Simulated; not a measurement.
**Whose spectrum is this?**

Method: r2SCAN, independent particles, without spin-orbit coupling, line width 0.05 eV (Gaussian); metals get a typed carrier damping. The response is along the first axis of the cell.

(E (eV), absorbance (%)): (0.00, 0.00), (0.50, 0.00), (1.00, 0.00), (1.50, 0.00), (2.00, 0.00), (2.50, 0.00), (3.00, 0.00), (3.50, 0.00), (4.00, 0.00), (4.50, 4.33), (5.00, 5.47), (5.50, 23.39), (6.00, 2.42), (6.50, 1.87), (7.00, 1.30), (7.50, 5.26), (8.00, 7.70), (8.50, 5.52), (9.00, 4.95), (9.50, 5.06), (10.00, 3.94), (10.50, 3.62), (11.00, 2.98), (11.50, 2.63), (12.00, 2.44)

Question: Which of these systems gave the spectrum?
A. GaO sheet (P-6m2)
B. SnO sheet (Pmn2_1)
C. MoO2F2 sheet (Amm2)

Answer: C. MoO2F2 sheet (Amm2): least direct gap 4.47 eV, static polarisability 1.23 Å, strongest peak along the first axis at 5.45 eV. The others: GaO sheet (P-6m2), least direct gap 2.66 eV, static polarisability 2.16 Å, strongest peak along the first axis at 4.16 eV; SnO sheet (Pmn2_1), least direct gap 3.14 eV, static polarisability 1.60 Å, strongest peak along the first axis at 7.24 eV.

Cells made by substitution are models, which may or may not match a known phase.

Measured cost of this study's runs, whether or not they are used above, on shared hosts:

| run | level | formula | atoms | k-mesh | cutoff | dense mesh | hardware | wall time |
| --- | --- | --- | --- | --- | --- | --- | --- | --- |
| cell relaxation | PBE | MoO2F2 | 5 | 7×7×1 | 420 eV | – | 4 threads of AMD EPYC 9R45 (Zen 5) | 15 s |
| SCF and bands | PBE | MoO2F2 | 5 | 7×7×1 | 420 eV | – | 4 threads of AMD EPYC 9R45 (Zen 5) | 2.7 s |
| SCF and optical response | r2SCAN | MoO2F2 | 5 | 7×7×1 | 500 eV | 10×10×1 | 4 threads of AMD EPYC 9R45 (Zen 5) | 29 s |
| SCF and bands | PBE | GaO | 4 | 17×17×1 | 420 eV | – | 4 threads of Intel Xeon 6975P-C (Granite Rapids) | 10 s |
| SCF and optical response | r2SCAN | GaO | 4 | 17×17×1 | 500 eV | 29×29×1 | 4 threads of Intel Xeon 6975P-C (Granite Rapids) | 2.3 min |
| cell relaxation | PBE | SnO | 4 | 7×8×1 | 420 eV | – | 4 threads of Arm Neoverse V1 | 2.2 min |
| SCF and bands | PBE | SnO | 4 | 6×8×1 | 420 eV | – | 4 threads of Arm Neoverse V1 | 11 s |
| SCF and optical response | r2SCAN | SnO | 4 | 6×8×1 | 500 eV | 10×14×1 | 4 threads of Arm Neoverse V1 | 2.7 min |
